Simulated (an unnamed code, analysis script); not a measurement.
## MnPd: energy and field at fixed moment, checked by hand

For MnPd, rebuild E(M) from the holding fields alone, and find where a free run should settle.

Main program and level: unnamed code; PBE, PAW set soft_2.

## (1) Set-up

Symmetry: P4/mmm, No. 123, tetragonal system. The conventional cell has a = 2.877 Å, b = 2.877 Å, c = 3.585 Å, α = 90.00°, β = 90.00°, γ = 90.00°. Nearest to Mn lie 8 Pd at 2.71 Å and 4 Mn at 2.88 Å. Pd has 8 Mn at 2.71 Å and 4 Pd at 2.88 Å nearest. Farther neighbours are not listed.

## (2) One of the runs

Contents of input.yaml:

```yaml
crystal:
  lattice:
    - [2.877, 0.0, 0.0]
    - [0.0, 2.877, 0.0]
    - [0.0, 0.0, 3.585]
  atoms:
    - { symbol: Mn, position: [0.0, 0.0, 0.0], spin: 0.556 }
    - { symbol: Pd, position: [0.5, 0.5, 0.5] }
magnetization:
  spin_polarized: true
  initial_magnetization: 0.556
  spin_locking: { lock_magnetization: hard }
kpoints:
  mp_grid: { grid: [13, 13, 11] }
hamiltonian:
  xc: pbe
scf:
  occupations: { method: fermi_dirac, width: 0.05 }
  max_iter: 120
  convergence: { dr2_threshold: 1.0e-08 }
basis:
  ecutwfc: 420.0
```

The run is started by

```bash
$ dft run input.yaml --threads 1 --pin off --max-ram 2560MiB --backend cpu --events-out ev --progress --plain --runs-dir out
```

Numbers of over 12 decimals in the logs are rounded to 6 here.

The log of the run:

```text
Engine: dft, x86_64-unknown-linux-gnu
Pseudopotentials: kind: paw
Pseudopotential: Mn, paw, valence charge 15, recommended cutoff 420 eV (normal), Mn.paw
Pseudopotential: Pd, paw, valence charge 18, recommended cutoff 420 eV (normal), Pd.paw
Functional definition: PBE
  parameter kappa = 0.804
  parameter beta = 0.066725
  exchange = pbe_x(kappa = kappa, mu = beta*pi^2/3)
[...]
E_nonlocal   = 458.008534
  E_hartree    = 1496.142541
  E_xc         = -280.937098
  E_vxc        = -355.213073  (∫ρ·V_xc dr)
  E_paw        = -5049.114499  (= ΣΔE_a)
  E_vpaw       = -626.882071  (= ΣTr[D̂ρ^β])
  E_aug_tail   = 0.000195  (compensation charges beyond the density's cutoff)
  E_ewald      = -4627.888324
  E_smearing   = -0.034331  (= −TS)
  E_closure    = 0.000000  (closes the sum)
  Σ components = -10870.815036   (vs F -10870.815036, Δ=0.00e0)
[key lines of the parts left out:]
SCF converged after 16 iterations
Magnetization: 0.5560 μB (16.7780 up, 16.2220 down)
Free energy (F): -10870.815036 eV
Fermi energy:    17.061721 (↑ 16.850488, ↓ 17.272953) eV
```

It took 28 s on 1 thread of Intel Xeon at 2.70GHz, shared host; peak memory 0.45 GiB.

## (3) The table

The runs differ in the fixed total moment M alone. Energies count from a run without spin. The field is B = (E_F↑ − E_F↓)/2μB.

| M (μB a cell) | E (meV a cell) | B (T) |
| --- | --- | --- |
| 0.556 | -118.05 | -3649 |
| 1.111 | -251.88 | -4531 |
| 1.667 | -403.55 | -4808 |
| 2.222 | ? | -5328 |
| 2.778 | -752.62 | -6561 |
| 3.333 | -983.98 | -7438 |
| 3.889 | -1206.35 | -6027 |
| 4.444 | -1295.03 | 1883 |
| 5 | -1052.00 | 12896 |

Wanted: E at M = 2.222 μB.

## (4) The relation

Moving δN electrons from the down to the up channel costs (E_F↑ − E_F↓) δN and raises M by 2 μB δN, so dE/dM = (E_F↑ − E_F↓)/2μB = B, and one tesla is 0.05788 meV per μB. Between neighbours the trapezoid rule gives ΔE ≈ ½ (B₁ + B₂) ΔM × 0.05788:

| from M | to M | ΔE by the rule (meV) | ΔE of the runs (meV) |
| --- | --- | --- | --- |
| 0.556 | 1.111 | -131.40 | -133.83 |
| 1.111 | 1.667 | -150.29 | -151.67 |
| 1.667 | 2.222 | -162.81 | ? |
| 2.222 | 2.778 | -191.30 | ? |
| 2.778 | 3.333 | -224.86 | -231.36 |
| 3.333 | 3.889 | -216.67 | -222.37 |
| 3.889 | 4.444 | -66.57 | -88.68 |
| 4.444 | 5 | 237.82 | 243.03 |

So E(2.222) ≈ -403.55 + ½ × (-4808 + -5328) × 0.555 × 0.05788 = -566.4 meV.

## (5) Where the field vanishes

B changes sign from negative to positive between 3.889 and 4.444 μB, a minimum of E. Linear interpolation puts B = 0 at M = 3.889 + 6027 × 0.555 / 7909 = 4.31 μB.

## (6) Results

```json
{"predicted energy": "-566 meV", "computed energy": "-564 meV", "moment at B = 0, by hand and by a free run": "4.31 and 4.34 μB"}
```

**Reading.** The rule predicts -566.4 meV, and the run gave -564.3 meV; the trapezoid rule takes B as linear between the points. A free run settled at 4.34 μB, against 4.31 μB by hand. From M = 0, with E = 0 and B = 0, the rule would give -59 meV at the first row against -118, so these runs don't join the state without spin smoothly. Only parallel starts were used; spin–orbit coupling and spin fluctuations are left out. Energies are free energies at a smearing of 0.05 eV, and with partly filled levels differences shift, at times strongly, as the smearing goes to zero.

[Logs and program files are shortened in this print: banners, set-up blocks, solver, clock and traceback lines can be left out without a mark of their own.]

[Logs are printed without paths, hosts, clocks, repeated set-up lines and the standing remarks that a program may print on its own settings, such as how far it seeks lower states.]

[Hosts, paths, dates, database ids (printed as entryN), source tags and the programs' standing remarks are cut or masked in the printed files.]
